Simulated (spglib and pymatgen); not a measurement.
# Tl₂NiF₄ in I4/mmm

Space group I4/mmm (No. 139); a = b = 4.0517 Å, c = 13.8867 Å, α = β = γ = 90.00°

```csv
atom,site,symmetry,x,y,z
Tl,4e,4mm,0.0000,0.0000,0.3504
Ni,2a,4/mmm,0.0000,0.0000,0.0000
F,4e,4mm,0.0000,0.0000,0.1427
F,4c,mmm.,0.0000,0.5000,0.0000
```

Question: What layers does a cut along (101) meet, and what is the surface unit cell?

Answer: Surface mesh 4.052 Å × 7.511 Å, angle 105.6°, area 29.31 Å². The stacking repeats (up to a lateral shift) every 3.890 Å. Layers (atoms within 0.1 Å grouped), per mesh:

```json
[
 {"layer": "1", "height (Å)": "0.00", "atoms": "F", "formal charge": "-1", "gap to next (Å)": "0.55"},
 {"layer": "2", "height (Å)": "0.55", "atoms": "F Ni", "formal charge": "+1", "gap to next (Å)": "0.55"},
 {"layer": "3", "height (Å)": "1.11", "atoms": "F", "formal charge": "-1", "gap to next (Å)": "0.81"},
 {"layer": "4", "height (Å)": "1.92", "atoms": "Tl", "formal charge": "+1", "gap to next (Å)": "0.58"},
 {"layer": "5", "height (Å)": "2.50", "atoms": "F", "formal charge": "-1", "gap to next (Å)": "0.58"},
 {"layer": "6", "height (Å)": "3.08", "atoms": "Tl", "formal charge": "+1", "gap to next (Å)": "0.81"}
]
```

With formal charges Tl +1, Ni +2, F -1: every repeat unit of whole layers carries a dipole, Tasker type III (polar); the ideal cut needs charge compensation.

Structure: Materials Project mp-1206532, relaxed with DFT. Worked out with spglib and pymatgen to 0.01 Å.
